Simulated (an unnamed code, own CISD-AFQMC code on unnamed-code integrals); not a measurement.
CCl2, SMILES `Cl[C]Cl` (excited triplet) (charge 0, multiplicity 3). This triplet is an excited state, 0.90 eV above the relaxed singlet at the level composite: frozen-core CCSD(T) with HF/cc-pVQZ and the correlation energy extrapolated as X^-3 from cc-pVTZ and cc-pVQZ, plus CCSDT(Q) minus CCSD(T) in cc-pVDZ // PBE0-D3(BJ)/def2-TZVP (unnamed code).

Cartesian coordinates (Å):
SMILES: [C](Cl)Cl
```xyz
3

Cl     1.4980    -0.2387     0.0000
C     -0.0003     0.4791     0.0000
Cl    -1.4977    -0.2404     0.0000
```
Charge 0, spin multiplicity 3.

Frozen-core correlation energies in cc-pVDZ at a geometry from PBE0-D3(BJ)/def2-TZVP, on an HF energy of -956.76881 Ha (<S^2> = 2.02). Wave-function levels are from the unnamed code, the walk from an own CISD-AFQMC code on the unnamed code integrals (time step 0.005/Ha, trial state from CCSD amplitudes, largest double 0.03).

```csv
level,correlation energy (mHa)
MP2,-354.9
CCSD,-387.4
CCSD(T),-397.9
CCSDT(Q),-399.7
```

### Question
What correlation energy does phaseless AFQMC give, and where does it lie among these levels?

### Answer
-399.1 ± 0.4 mHa (one standard error). AFQMC minus each level: MP2 -44.3 mHa, CCSD -11.8 mHa, CCSD(T) -1.3 mHa, CCSDT(Q) +0.6 mHa.
